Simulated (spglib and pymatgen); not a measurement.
An unreduced description of a crystal follows.

```yaml
crystal:
  lattice:
    - [9.44232, 4.34928, 8.28912]
    - [-6.24055, 3.19157, -7.00507]
    - [-10.67298, -4.00397, -3.42572]
  atoms:
    - { symbol: Cs, position: [0.70435, 0.69380, 0.51424] }
    - { symbol: Cs, position: [0.45715, 0.30600, 0.15484] }
    - { symbol: O, position: [0.31605, 0.91340, 0.56724] }
    - { symbol: O, position: [0.26985, 0.62630, 0.84074] }
    - { symbol: O, position: [0.64185, 0.67280, 0.97274] }
    - { symbol: O, position: [0.88285, 0.23930, 0.45374] }
    - { symbol: O, position: [0.89165, 0.37350, 0.82834] }
    - { symbol: O, position: [0.84545, 0.08640, 0.10184] }
    - { symbol: O, position: [0.49135, 0.98620, 0.50884] }
    - { symbol: O, position: [0.51965, 0.32700, 0.69634] }
    - { symbol: O, position: [0.27865, 0.76050, 0.21534] }
    - { symbol: O, position: [0.67015, 0.01360, 0.16024] }
    - { symbol: O, position: [0.99425, 0.59160, 0.24544] }
    - { symbol: O, position: [0.16725, 0.40820, 0.42364] }
    - { symbol: O, position: [0.78435, 0.81300, 0.82744] }
    - { symbol: O, position: [0.07955, 0.10820, 0.12264] }
    - { symbol: O, position: [0.08195, 0.89160, 0.54644] }
    - { symbol: O, position: [0.37715, 0.18680, 0.84164] }
    - { symbol: V, position: [0.37315, 0.72810, 0.45514] }
    - { symbol: V, position: [0.78835, 0.27170, 0.21394] }
    - { symbol: V, position: [0.40115, 0.88450, 0.82674] }
    - { symbol: V, position: [0.18615, 0.18480, 0.50504] }
    - { symbol: V, position: [0.76035, 0.11530, 0.84234] }
    - { symbol: V, position: [0.97535, 0.81500, 0.16404] }
```

Question: What is the symmetry of this crystal? Give space group, standard cell and sites.

Answer: Monoclinic, point group 2/m, Pearson symbol mP24; the primitive cell holds 24 atoms. Sites, in one of the equivalent choices of origin:

Space group P2₁/m (No. 11); a = 5.0286 Å, b = 8.5390 Å, c = 8.2924 Å, α = γ = 90.00°, β = 96.76°

```
atom  site  symmetry       x       y       z
----  ----  --------  ------  ------  ------
Cs      2e         m  0.0703  0.2500  0.9439
V       4f         1  0.5642  0.0564  0.3282
V       2e         m  0.0795  0.2500  0.4349
O       4f         1  0.8905  0.1024  0.2893
O       4f         1  0.4373  0.5565  0.1829
O       2e         m  0.1118  0.7500  0.4229
O       2e         m  0.4243  0.2500  0.2637
O       4f         1  0.3218  0.0891  0.4974
```

Structure: Materials Project mp-651814, relaxed with DFT. (spglib and pymatgen; tolerance 0.01 Å.)
